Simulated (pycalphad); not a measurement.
All values are pycalphad results on the COST 507 light-alloy database (1999) (1 atm), not direct measurements. The database dates from 1999; later assessments differ in places, in temperatures and in the compounds included. Amounts are mole fractions of atoms. Diffusion is slow at the low end, where real alloys seldom reach equilibrium.

**Question.** Give the equilibrium state of Al-0.269Mg-37.26Cu (wt.%) at 700 K.

**Answer.** ALCU_THETA, fraction 0.605, with no Mg, 53.3 Cu wt.%; FCC_A1, fraction 0.395, with 0.86 Mg, 2.2 Cu wt.%.

**Question.** Give the equilibrium state of Al-0.269Mg-37.26Cu (wt.%) at 350 K.

**Answer.** ALCU_THETA, fraction 0.593, with no Mg, 54.1 Cu wt.%; FCC_A1, fraction 0.392, with 0.02 Mg, 0.01 Cu wt.%; SPHASE, fraction 0.015, with 17.1 Mg, 44.8 Cu wt.%.

Database names, with the compositions (at.%) that they take in these runs: ALCU_THETA: Al 67 Cu 32; SPHASE: Al 50 Mg 25 Cu 25. FCC_A1 is fcc. An entry "none" or "no" means that the model of the phase leaves that element out.
